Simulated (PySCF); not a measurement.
Be₃, SMILES [Be]1[Be][Be]1.

Geometry: B3LYP-D3(BJ)/def2-TZVPD.

Two levels are set side by side: PBE/def2-TZVPD (PySCF) and PBE0/def2-TZVPD (PySCF). Same geometry, gas phase. Differences are taken from unrounded values.

| quantity | PBE0 |
|---|---|
| orbital gap (eV) | 2.60 |
| highest occupied level (eV) | -5.58 |
| lowest empty level (eV) | -2.98 |
| mean polarisability (bohr³) | 127.3 |

What does PBE give, and how far is it from PBE0? (An estimate is asked for; the answer gives what the named calculation found.)


| quantity | PBE | PBE minus PBE0 |
|---|---|---|
| orbital gap (eV) | 1.10 | -1.50 |
| highest occupied level (eV) | -4.91 | 0.67 |
| lowest empty level (eV) | -3.81 | -0.82 |
| mean polarisability (bohr³) | 124.3 | -3.0 |

PBE's occupied levels lie high since its potential decays too fast outside the molecule; exact exchange lowers them and widens the gap. Differences between two approximate levels are no errors against the true value.

Rough cost on one machine, each run with all the roots and properties that it gave: PBE0 against PBE within a factor of 2.
